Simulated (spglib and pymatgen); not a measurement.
VBiO4 in C2/c

```cif
data_Bi4O16V4
_chemical_formula_sum 'V4 Bi4 O16'
_space_group_name_H-M_alt 'C2/c'
_space_group_IT_number 15
_space_group_name_Hall '-C 2yc'
_cell_length_a 7.33790
_cell_length_b 11.74773
_cell_length_c 5.17745
_cell_angle_alpha 90.000
_cell_angle_beta 134.877
_cell_angle_gamma 90.000
loop_
_atom_site_label
_atom_site_type_symbol
_atom_site_symmetry_multiplicity
_atom_site_Wyckoff_symbol
_atom_site_fract_x
_atom_site_fract_y
_atom_site_fract_z
_atom_site_occupancy
V1 V 4 e 0.00000 0.12727 0.75000 1
Bi1 Bi 4 e 0.00000 0.37312 0.25000 1
O1 O 8 f 0.24856 0.04773 0.13774 1
O2 O 8 f 0.14395 0.20558 0.64059 1
```

Q: Do the factor-group analysis of the Γ-point phonons.

A: Point group 2/m, 12 atoms in the primitive cell, 36 modes. Γ = 8Ag + 10Bg + 8Au + 10Bu. Acoustic: Au + 2Bu. IR active: 7Au + 8Bu. Raman active: 8Ag + 10Bg. Silent: none. (Labels as in phonopy's character tables, standard setting.)

Coordinates from mp-23506 of the Materials Project (computed, not measured). By spglib and pymatgen, symprec 0.01 Å.
